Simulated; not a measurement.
**Refining one setting for NaI (Fm-3m, 2 atoms in the cell)**

```xyz
2
Lattice="0.0000 3.2187 3.2187 3.2187 0.0000 3.2187 3.2187 3.2187 0.0000" Properties=species:S:1:pos:R:3 pbc="T T T"
Na     0.0000     0.0000     0.0000
I      3.2187     3.2187     3.2187
```

Level of theory: PBE0 (plane waves, PAW).

The starting cell comes from a database of computed structures (which also holds hypothetical and non-ambient phases and stackings), without a prior relaxation at this level. Spin-orbit coupling is off. The program's pressure includes its estimate of the finite-basis (Pulay) stress.

Held fixed: basis.ecutwfc = 30.9 Ry; hamiltonian.xc = pbe0; hamiltonian.pseudopotentials = {kind: paw}, with the files named one by one; scf.occupations.method = gaussian; scf.occupations.width = 0.0037 Ry.

ΔF is the free energy per atom less that of the last row (7 7 7).

The series runs over kpoints.mp_grid.grid = 3 3 3; 4 4 4; 5 5 5; 6 6 6; 7 7 7.

Task: From which setting on does the gap on the mesh stay within 0.02 eV of the last one?

Result: From kpoints.mp_grid.grid = 4 4 4 on; the one before it is off by 0.038 eV.

Task: From which setting on does the energy stay within 1 meV/atom of the last one?

Result: From kpoints.mp_grid.grid = 5 5 5 on; the one before it is off by 2.4 meV/atom.

```
kpoints.mp_grid.grid  ΔF (meV/atom)  pressure (GPa)  gap on the mesh (eV)  k-points  iterations  rough core time (s)
--------------------  -------------  --------------  --------------------  --------  ----------  -------------------
3 3 3                          19.6            0.67                 5.427         4          10                    6
4 4 4                           2.4            0.40                 5.401         8          10                   10
5 5 5                          0.32            0.36                 5.393        10          11                   30
6 6 6                          0.04            0.35                 5.390        16          10                   30
7 7 7                          0.00            0.35                 5.389        20          10                  100
```

The gap is read on the k-point mesh of the run and can differ from the gap over the whole zone at this level.

Keys are those of the program.
